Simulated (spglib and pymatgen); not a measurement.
Simulated powder pattern, Cu Kα1, λ = 1.54056 Å (kinematic, ideal powder, no thermal factors, no anomalous dispersion; the 14 strongest lines at most, above 1 %, up to 2θ = 90°):

| 2θ (°) | I/Imax (%) |
|---|---|
| 11.02 | 31 |
| 23.19 | 12 |
| 26.34 | 20 |
| 34.68 | 19 |
| 35.61 | 20 |
| 37.39 | 14 |
| 41.75 | 38 |
| 42.34 | 100 |
| 44.83 | 17 |
| 45.18 | 29 |
| 47.40 | 13 |
| 58.35 | 12 |
| 68.58 | 22 |
| 75.40 | 20 |

Task: To which candidate does the pattern belong?
(A) LaMg2Cu9, P6₃/mmc (No. 194), a = b = 5.0383 Å, c = 16.0407 Å, α = β = 90.00°, γ = 120.00°
(B) La4MgCo, F-43m (No. 216), a = b = c = 14.1786 Å, α = β = γ = 90.00°
(C) La6Mg22Al, Fm-3m (No. 225), a = b = c = 14.5702 Å, α = β = γ = 90.00°
(D) La4MgRh, F-43m (No. 216), a = b = c = 14.3993 Å, α = β = γ = 90.00°

Result: A, LaMg2Cu9, P6₃/mmc (No. 194), a = b = 5.0383 Å, c = 16.0407 Å, α = β = 90.00°, γ = 120.00°

Other candidates: La6Mg22Al, DFT-relaxed, Materials Project mp-640898; La4MgCo, DFT-relaxed, Materials Project mp-569582; La4MgRh, DFT-relaxed, Materials Project mp-1211476.

Coordinates from mp-510643 of the Materials Project (computed, not measured). Analysis: spglib and pymatgen, 0.01 Å.
